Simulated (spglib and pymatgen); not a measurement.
## CuH4(ClO)2 structure problem

Data:

```cif
data_H8Cl4Cu2O4
_chemical_formula_sum 'Cu2 H8 Cl4 O4'
_space_group_name_H-M_alt 'P 1'
_space_group_IT_number 1
_cell_length_a 8.06117
_cell_length_b 3.89677
_cell_length_c 7.45908
_cell_angle_alpha 90.000
_cell_angle_beta 90.000
_cell_angle_gamma 90.000
loop_
_space_group_symop_operation_xyz
  'x, y, z'
loop_
_atom_site_label
_atom_site_type_symbol
_atom_site_fract_x
_atom_site_fract_y
_atom_site_fract_z
_atom_site_occupancy
Cu1 Cu 0.50000 0.00000 0.50000 1
Cu2 Cu 0.00000 0.00000 0.00000 1
H1 H 0.68816 0.12751 0.08578 1
H2 H 0.31184 0.87249 0.91422 1
H3 H 0.81184 0.87249 0.58578 1
H4 H 0.18816 0.12751 0.41422 1
H5 H 0.68816 0.87249 0.91422 1
H6 H 0.31184 0.12751 0.08578 1
H7 H 0.81184 0.12751 0.41422 1
H8 H 0.18816 0.87249 0.58578 1
Cl1 Cl 0.50000 0.64882 0.74646 1
Cl2 Cl 0.50000 0.35118 0.25354 1
Cl3 Cl 0.00000 0.35118 0.24646 1
Cl4 Cl 0.00000 0.64882 0.75354 1
O1 O 0.75883 0.00000 0.00000 1
O2 O 0.24117 0.00000 0.00000 1
O3 O 0.74117 0.00000 0.50000 1
O4 O 0.25883 0.00000 0.50000 1
```

**Question.** Find the space group, the conventional cell and the occupied Wyckoff positions.

**Answer.** Orthorhombic, point group mmm, Pearson symbol oP18; the primitive cell holds 18 atoms. Sites, in one of the equivalent choices of origin:

Space group Pmna (No. 53); a = 8.0612 Å, b = 3.8968 Å, c = 7.4591 Å, α = β = γ = 90.00°

```tsv
atom	site	symmetry	x	y	z
Cu	2a	2/m..	0.0000	0.0000	0.0000
H	8i	1	0.3118	0.1275	0.0858
Cl	4h	m..	0.0000	0.3512	0.2465
O	4e	2..	0.2412	0.0000	0.0000
```

The structure is the DFT-relaxed one (GGA, GGA+U or r2SCAN) of Materials Project entry mp-23875. By spglib and pymatgen, symprec 0.01 Å.
